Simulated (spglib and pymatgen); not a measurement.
A powder of TmCuAs2 is tetragonal.

Simulated powder pattern, Cu Kα, λ = 1.54184 Å (kinematic, ideal powder, no thermal factors, no anomalous dispersion; the 18 strongest lines at most, above 1 %, up to 2θ = 90°):

```json
[
 {"2θ (°)": "24.89", "I/Imax (%)": "25"},
 {"2θ (°)": "29.54", "I/Imax (%)": "16"},
 {"2θ (°)": "32.96", "I/Imax (%)": "6.1"},
 {"2θ (°)": "36.08", "I/Imax (%)": "28"},
 {"2θ (°)": "36.67", "I/Imax (%)": "15"},
 {"2θ (°)": "37.86", "I/Imax (%)": "100"},
 {"2θ (°)": "43.81", "I/Imax (%)": "7.8"},
 {"2θ (°)": "47.31", "I/Imax (%)": "34"},
 {"2θ (°)": "52.39", "I/Imax (%)": "17"},
 {"2θ (°)": "54.18", "I/Imax (%)": "6.7"},
 {"2θ (°)": "60.91", "I/Imax (%)": "12"},
 {"2θ (°)": "61.30", "I/Imax (%)": "13"},
 {"2θ (°)": "66.81", "I/Imax (%)": "7.2"},
 {"2θ (°)": "69.14", "I/Imax (%)": "11"},
 {"2θ (°)": "71.73", "I/Imax (%)": "4.9"},
 {"2θ (°)": "73.24", "I/Imax (%)": "12"},
 {"2θ (°)": "80.90", "I/Imax (%)": "6.0"},
 {"2θ (°)": "81.63", "I/Imax (%)": "21"}
]
```

Index the lines and give the lattice centring and cell parameters.

Centring P, a = b = 3.8429 Å, c = 9.8040 Å, α = β = γ = 90.00°. Lines: 24.89° (101), 29.54° (102), 32.96° (110), 36.08° (103), 36.67° (004), 37.86° (112), 43.81° (104), 47.31° (200), 52.39° (105), 54.18° (211), 60.91° (213), 61.30° (204), 66.81° (116), 69.14° (220), 71.73° (107), 73.24° (215), 80.90° (224), 81.63° (312). The structure behind the pattern has space group P4/nmm, origin choice 1 (No. 129); the lines alone need not fix it.

Structure: Materials Project mp-10994, relaxed with DFT. Worked out with spglib and pymatgen to 0.01 Å.
